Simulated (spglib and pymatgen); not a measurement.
Data:

```yaml
crystal:
  lattice:
    - [-4.23001, 4.23001, 11.97789]
    - [4.23001, -4.23001, 11.97789]
    - [4.23001, 4.23001, -11.97789]
  atoms:
    - { symbol: Tl, position: [0.92180, 0.45510, 0.19870] }
    - { symbol: Tl, position: [0.07820, 0.54490, 0.80130] }
    - { symbol: Tl, position: [0.45510, 0.25640, 0.53330] }
    - { symbol: Tl, position: [0.54490, 0.74360, 0.46670] }
    - { symbol: Tl, position: [0.25640, 0.72310, 0.80130] }
    - { symbol: Tl, position: [0.74360, 0.27690, 0.19870] }
    - { symbol: Tl, position: [0.72310, 0.92180, 0.46670] }
    - { symbol: Tl, position: [0.27690, 0.07820, 0.53330] }
    - { symbol: Tl, position: [0.73370, 0.73370, 0.00000] }
    - { symbol: Tl, position: [0.26630, 0.26630, 0.00000] }
    - { symbol: Hg, position: [0.00000, 0.00000, 0.00000] }
    - { symbol: Hg, position: [0.25000, 0.75000, 0.50000] }
    - { symbol: Hg, position: [0.75000, 0.25000, 0.50000] }
    - { symbol: Cl, position: [0.39910, 0.39910, 0.00000] }
    - { symbol: Cl, position: [0.60090, 0.60090, 0.00000] }
    - { symbol: Cl, position: [0.64930, 0.48020, 0.49930] }
    - { symbol: Cl, position: [0.35070, 0.51980, 0.50070] }
    - { symbol: Cl, position: [0.48020, 0.98090, 0.83090] }
    - { symbol: Cl, position: [0.51980, 0.01910, 0.16910] }
    - { symbol: Cl, position: [0.98090, 0.15000, 0.50070] }
    - { symbol: Cl, position: [0.01910, 0.85000, 0.49930] }
    - { symbol: Cl, position: [0.15000, 0.64930, 0.16910] }
    - { symbol: Cl, position: [0.85000, 0.35070, 0.83090] }
    - { symbol: Cl, position: [0.32570, 0.85150, 0.17720] }
    - { symbol: Cl, position: [0.67430, 0.14850, 0.82280] }
    - { symbol: Cl, position: [0.85150, 0.67430, 0.52580] }
    - { symbol: Cl, position: [0.14850, 0.32570, 0.47420] }
    - { symbol: Cl, position: [0.09910, 0.09910, 0.00000] }
    - { symbol: Cl, position: [0.90090, 0.90090, 0.00000] }
```

Task: Reduce this cell to its standard setting and name the space group.

Result: Tetragonal, point group 4/m, Pearson symbol tI58; the primitive cell holds 29 atoms. Sites, in one of the equivalent choices of origin:

Space group I4/m (No. 87); a = b = 8.4600 Å, c = 23.9558 Å, α = β = γ = 90.00°

```
atom  site  symmetry       x       y       z
----  ----  --------  ------  ------  ------
Tl     16i         1  0.1673  0.3660  0.0891
Tl      4e       4..  0.0000  0.0000  0.2663
Hg      2a     4/m..  0.0000  0.0000  0.0000
Hg      4d      -4..  0.0000  0.5000  0.2500
Cl      4e       4..  0.0000  0.0000  0.3991
Cl     16i         1  0.3349  0.1658  0.1849
Cl      8h       m..  0.3257  0.1485  0.0000
Cl      4e       4..  0.0000  0.0000  0.0991
```

Coordinates from mp-573974 of the Materials Project (computed, not measured). Analysis: spglib and pymatgen, 0.01 Å.
